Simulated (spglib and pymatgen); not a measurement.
**Eu3(GaP2)2 structure problem**

This cell was written in a non-standard basis with a shifted origin.

```cif
data_Eu6Ga4P8
_chemical_formula_sum 'Eu6 Ga4 P8'
_space_group_name_H-M_alt 'P 1'
_space_group_IT_number 1
_cell_length_a 14.42872
_cell_length_b 8.21003
_cell_length_c 12.93393
_cell_angle_alpha 141.970
_cell_angle_beta 27.066
_cell_angle_gamma 134.541
loop_
_space_group_symop_operation_xyz
  'x, y, z'
loop_
_atom_site_label
_atom_site_type_symbol
_atom_site_fract_x
_atom_site_fract_y
_atom_site_fract_z
_atom_site_occupancy
Eu1 Eu 0.04997 0.72972 0.76356 1
Eu2 Eu 0.76482 0.27484 0.44309 1
Eu3 Eu 0.83512 0.78296 0.38321 1
Eu4 Eu 0.26482 0.78296 0.19715 1
Eu5 Eu 0.33512 0.27484 0.62915 1
Eu6 Eu 0.54997 0.32808 0.06274 1
Ga1 Ga 0.21546 0.28540 0.17246 1
Ga2 Ga 0.71546 0.77240 0.91596 1
Ga3 Ga 0.88448 0.28540 0.91034 1
Ga4 Ga 0.38448 0.77240 0.65384 1
P1 P 0.77487 0.87670 0.72673 1
P2 P 0.86736 0.35594 0.60382 1
P3 P 0.73258 0.70186 0.22248 1
P4 P 0.82507 0.18110 0.09957 1
P5 P 0.36736 0.70186 0.27678 1
P6 P 0.32507 0.87670 0.94737 1
P7 P 0.23258 0.35594 0.54952 1
P8 P 0.27487 0.18110 0.87893 1
```

Problem. What is the symmetry of this crystal? Give space group, standard cell and sites.

Solution. Monoclinic, point group 2/m, Pearson symbol mS36; the primitive cell holds 18 atoms. Sites, in one of the equivalent choices of origin:

Space group C2/c (No. 15); a = 12.9339 Å, b = 10.1159 Å, c = 6.5658 Å, α = γ = 90.00°, β = 90.75°

```tsv
atom	site	symmetry	x	y	z
Eu	8f	1	0.1218	0.3730	0.4649
Eu	4e	2	0.0000	0.1004	0.7500
Ga	8f	1	0.2035	0.1218	0.0845
P	8f	1	0.3854	0.1739	0.0251
P	8f	1	0.1555	0.0865	0.4326
```

Coordinates from mp-1189104 of the Materials Project (computed, not measured). By spglib and pymatgen, symprec 0.01 Å.
